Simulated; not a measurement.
Band structure of NbRu (P1, 2 atoms in the cell).

```
CELL_PARAMETERS angstrom
      3.18649     0.00000     0.00000
      0.00000     3.18649     0.00000
      0.00000     0.00000     3.18649
ATOMIC_POSITIONS crystal
  Nb 0.98809 0.01268 0.00951
  Ru 0.51191 0.48732 0.49049
```

Method: LDA (PW92), PAW files made with PBE (plane waves).

Settings: basis.ecutwfc = 420 eV; kpoints.mp_grid.grid = 8 8 8; hamiltonian.xc = lda; hamiltonian.pseudopotentials = {kind: paw} (an earlier, softer set of the program's PAW files); scf.occupations.method = gaussian; scf.occupations.width = 0.136 eV; kpoints.band_path.npoints = 8.

The starting cell comes from a database of computed structures (which also holds hypothetical and non-ambient phases and stackings), without a prior relaxation at this level. Its atoms were displaced at random from the sites of space group no. 221. Spin polarisation is off.

Levels in eV from the Fermi level, bands 11 to 18:
| point | 11 | 12 | 13 | 14 | 15 | 16 | 17 | 18 |
|---|---|---|---|---|---|---|---|---|
| Γ | -5.57 | -2.27 | -2.18 | -2.18 | 0.79 | 0.82 | 3.32 | 3.32 |
| X | -3.79 | -2.59 | -2.15 | -1.68 | -1.39 | -0.13 | -0.06 | 0.95 |
| M | -3.85 | -3.83 | -0.24 | 0.04 | 0.95 | 1.11 | 1.63 | 3.20 |
| R | -3.36 | -2.79 | -2.78 | -2.72 | -0.17 | -0.16 | 3.34 | 3.35 |

Bands cross the Fermi level along this path, so the cell is metallic at this level.

Keys are those of the program.
